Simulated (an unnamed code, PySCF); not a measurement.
Reaction (SMILES): CCC(C)CC → [CH2]CC(C)CC + H atom (the C-H bond at the site shown breaks; other sites are not compared here)
Geometries: B3LYP-D3(BJ)/def2-TZVP minima from the unnamed code, one conformer each, not searched for the lowest.

Property: bond dissociation energy (enthalpy at 298 K, with B3LYP-D3(BJ) rigid-rotor harmonic-oscillator terms from PySCF), in eV. Cores are frozen in the correlated levels unless marked. Open shells are spin-unrestricted. Spin-orbit coupling is left out. Non-relativistic. CBS(X,Y): correlation extrapolated as X^-3; Hartree-Fock from the larger set. [CCSD(T)-MP2]/basis is that difference in the basis named.

```csv
level,program,bond dissociation energy (eV)
PBE/def2-TZVPD,unnamed code,4.18
PBE0/STO-3G,unnamed code,5.56
PBE0-D3(BJ)/def2-TZVPD,unnamed code + dftd3,4.19
BHLYP-D3(BJ)/def2-TZVPD,unnamed code + dftd3,4.22
BHLYP/def2-TZVPD,unnamed code,4.20
r2SCANh-D4/def2-TZVPD,unnamed code + dftd4,4.12
HSE06-D3(BJ)/def2-TZVPD,unnamed code + dftd3,4.19
LC-wPBE-D4/def2-TZVPD,unnamed code + dftd4,4.19
LC-wPBE/def2-TZVPD,unnamed code,4.17
B2PLYP-D4/def2-TZVPD,unnamed code + dftd4,___
SCS-MP2/STO-3G,unnamed code,5.05
CCSD(T) with core electrons/cc-pwCVTZ,unnamed code,___
"RI-MP2/CBS(cc-pVTZ,cc-pVQZ)+[CCSD(T)-MP2]/cc-pVTZ",unnamed code,4.40
```

Q: Complete the blanks.

A: 
- B2PLYP-D4/def2-TZVPD, bond dissociation energy (eV): 4.26
- CCSD(T) with core electrons/cc-pwCVTZ, bond dissociation energy (eV): 4.34
